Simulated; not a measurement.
Diatomic NaMg+, closed-shell singlet (lowest of 2S+1 = 1, 3 at CCSD(T)/def2-TZVPP on PBE0 minima; our sources give no spin for the ground state, which may be another).

Seven points along R, fitted to fifth degree in 1/R; most abundant isotopes. Runs in def2 and cc sets follow the lowest solution found near the PBE0 minimum. The singlet is held restricted. HF and MP2 rows in def2 and cc sets belong to the determinant that coupled cluster picked by its CCSD energy.

Correlated levels freeze the inner cores; with def2 sets outer-core shells near the valence are correlated too.

Run with Gaussian orbitals.

Task: What bond length and harmonic frequency does PBE0/def2-TZVPP give?

Result: r_e = 3.213 Å, ω_e = 153 cm⁻¹.

Task: What bond length and harmonic frequency does MP2/def2-TZVPP give?

Result: r_e = 3.241 Å, ω_e = 148 cm⁻¹.

Task: What bond length and harmonic frequency does CCSD(T)/def2-QZVPP give?

Result: r_e = 3.207 Å, ω_e = 156 cm⁻¹.

Doubts at one or more of the structures used: a restricted determinant that unrestricted orbitals would lower (MP2/def2-TZVPP, CCSD(T)/def2-QZVPP).
